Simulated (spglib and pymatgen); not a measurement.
Space group P-1 (No. 2); a = 6.2393 Å, b = 6.4185 Å, c = 9.3805 Å, α = 78.41°, β = 71.38°, γ = 67.22°

```tsv
atom	site	symmetry	x	y	z
K	2i	1	0.0352	0.7774	0.3764
K	2i	1	0.5845	0.7560	0.1555
K	2i	1	0.7701	0.2488	0.0336
K	2i	1	0.5108	0.2786	0.4377
Mn	2i	1	0.1573	0.2661	0.2488
O	2i	1	0.2985	0.0399	0.3707
O	2i	1	0.1315	0.5438	0.6578
O	2i	1	0.3272	0.4536	0.1931
O	2i	1	0.1718	0.0954	0.1124
```

**Question.** How many optical modes are there at Γ, of which symmetry, and which show in IR and Raman spectra?

**Answer.** Point group -1, 18 atoms in the primitive cell, 54 modes. Γ = 27Ag + 27Au. Acoustic: 3Au. IR active: 24Au. Raman active: 27Ag. Silent: none. (Labels as in phonopy's character tables, standard setting.)

The structure is the DFT-relaxed one (GGA, GGA+U or r2SCAN) of Materials Project entry mp-1211757. By spglib and pymatgen, symprec 0.01 Å.
